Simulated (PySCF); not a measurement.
Gas-phase reaction: 2 AlF3.NH3 ⇌ 2 AlH3 + 6 F + N2

Energies from PySCF, thermal terms from the rigid-rotor harmonic-oscillator model, ideal gas at 1 bar. † marks an energy on the PBE0/def2-TZVP geometry and frequencies; other levels use their own. MP2 freezes the core. Open shells (unrestricted): F (multiplicity 2); the rest are closed-shell singlets. Spin-orbit splitting is ignored; it lowers the true energy and changes the entropy of F. Adducts (AlF3.NH3) have no counterpoise correction, and HF, PBE, BLYP, B3LYP and PBE0 lack dispersion. AlF3.NH3, AlH3: computed as isolated molecules; such fragments, hydroxides, amides, oligomers or adducts are transient or little studied in the gas. MP2 isn't extrapolated to the basis-set limit. Warning, point group unlike the PBE0 one: AlF3.NH3 (PBE/def2-SVP).

ωB97M-V/def2-TZVP† gives ΔH°(298 K) = 3507 kJ.

Q: What do PBE0/def2-QZVP†, PBE/def2-SVP, MP2/def2-SVP† give?

A: PBE0/def2-QZVP†: 3500 kJ; PBE/def2-SVP: 3569 kJ; MP2/def2-SVP†: 3492 kJ. For scale, ΔH°(298 K) is 3507 kJ at this level, 3486 kJ at ωB97X-V/def2-TZVP†, and runs from 2614 to 4106 kJ over the 19 levels computed.
